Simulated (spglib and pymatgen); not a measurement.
GaNi2Ge3 in C222₁

Space group C222₁ (No. 20); a = 5.7443 Å, b = 10.8771 Å, c = 5.7398 Å, α = 90.00°, β = 90.00°, γ = 90.00°

```
atom  site  symmetry       x       y       z
----  ----  --------  ------  ------  ------
Ga      4a       2..  0.2497  0.0000  0.0000
Ni      4b       .2.  0.0000  0.3657  0.2500
Ni      4b       .2.  0.0000  0.1341  0.2500
Ge      4a       2..  0.7502  0.0000  0.0000
Ge      8c         1  0.3434  0.2495  0.0932
```

Task: Generate every atomic position in the conventional cell.

Result: 24 atoms, in fractional coordinates:

```json
[
 {"atom": "Ga", "x": "0.2497", "y": "0.0000", "z": "0.0000"},
 {"atom": "Ga", "x": "0.2503", "y": "0.5000", "z": "0.5000"},
 {"atom": "Ga", "x": "0.7497", "y": "0.5000", "z": "0.0000"},
 {"atom": "Ga", "x": "0.7503", "y": "0.0000", "z": "0.5000"},
 {"atom": "Ni", "x": "0.0000", "y": "0.3657", "z": "0.2500"},
 {"atom": "Ni", "x": "0.0000", "y": "0.6343", "z": "0.7500"},
 {"atom": "Ni", "x": "0.5000", "y": "0.1343", "z": "0.7500"},
 {"atom": "Ni", "x": "0.5000", "y": "0.8657", "z": "0.2500"},
 {"atom": "Ni", "x": "0.0000", "y": "0.1341", "z": "0.2500"},
 {"atom": "Ni", "x": "0.0000", "y": "0.8659", "z": "0.7500"},
 {"atom": "Ni", "x": "0.5000", "y": "0.3659", "z": "0.7500"},
 {"atom": "Ni", "x": "0.5000", "y": "0.6341", "z": "0.2500"},
 {"atom": "Ge", "x": "0.2498", "y": "0.0000", "z": "0.5000"},
 {"atom": "Ge", "x": "0.2502", "y": "0.5000", "z": "0.0000"},
 {"atom": "Ge", "x": "0.7498", "y": "0.5000", "z": "0.5000"},
 {"atom": "Ge", "x": "0.7502", "y": "0.0000", "z": "0.0000"},
 {"atom": "Ge", "x": "0.1566", "y": "0.2505", "z": "0.5932"},
 {"atom": "Ge", "x": "0.1566", "y": "0.7495", "z": "0.4068"},
 {"atom": "Ge", "x": "0.3434", "y": "0.2495", "z": "0.0932"},
 {"atom": "Ge", "x": "0.3434", "y": "0.7505", "z": "0.9068"},
 {"atom": "Ge", "x": "0.6566", "y": "0.2495", "z": "0.4068"},
 {"atom": "Ge", "x": "0.6566", "y": "0.7505", "z": "0.5932"},
 {"atom": "Ge", "x": "0.8434", "y": "0.2505", "z": "0.9068"},
 {"atom": "Ge", "x": "0.8434", "y": "0.7495", "z": "0.0932"}
]
```

Structure: Materials Project mp-1224885, relaxed with DFT. (spglib and pymatgen; tolerance 0.01 Å.)
